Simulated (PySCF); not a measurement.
Gas-phase reaction: 2 TiCl4.H2O = 2 TiCl4 + 2 OH + H2

Computed with PySCF and rigid-rotor harmonic-oscillator thermochemistry at 1 bar. † marks an energy on the PBE0/def2-TZVP geometry and frequencies; other levels use their own. MP2 freezes the core. 6-31G* has spherical d functions here. Open shells (unrestricted): OH (multiplicity 2, electronic degeneracy 4); the rest are closed-shell singlets. Spin-orbit splitting is ignored; it lowers the true energy and changes the entropy of OH. B3LYP is the form with VWN-RPA correlation. Adducts (TiCl4.H2O) have no counterpoise correction, and HF, PBE, BLYP, B3LYP and PBE0 lack dispersion. TiCl4.H2O: computed as isolated molecules; such fragments, hydroxides, amides, oligomers or adducts are transient or little studied in the gas. MP2 isn't extrapolated to the basis-set limit; its ΔH°(298 K) is 647.0 kJ in def2-SVP and 645.4 kJ in def2-TZVPP. The harmonic model lacks anharmonicity and excited electronic states, which grow with temperature; levels with a mode under 35 cm⁻¹ are left out. Soft modes under 120 cm⁻¹ make the harmonic entropy rough for TiCl4.H2O, TiCl4.

| level | ΔE electronic, kJ | ΔH°(298 K), kJ | ΔS°(298 K), J/K | ΔG°(1800 K), kJ |
|---|---|---|---|---|
| B3LYP/6-31G* | 625 | 576 | 347 | -29 |
| BLYP/def2-TZVP† | 590 | 542 | 352 | -70 |
| HF/def2-TZVP† | 413 | 364 | 352 | -248 |
| M06-2X/def2-TZVP† | 680 | 631 | 352 | 19 |
| MP2/def2-SVP† | 696 | 647 | 352 | 35 |
| ωB97M-V/def2-TZVP† | 664 | 615 | 352 | 3 |
ΔH° is lowest at HF/def2-TZVP† and highest at MP2/def2-SVP†. No reference value is set beside these.
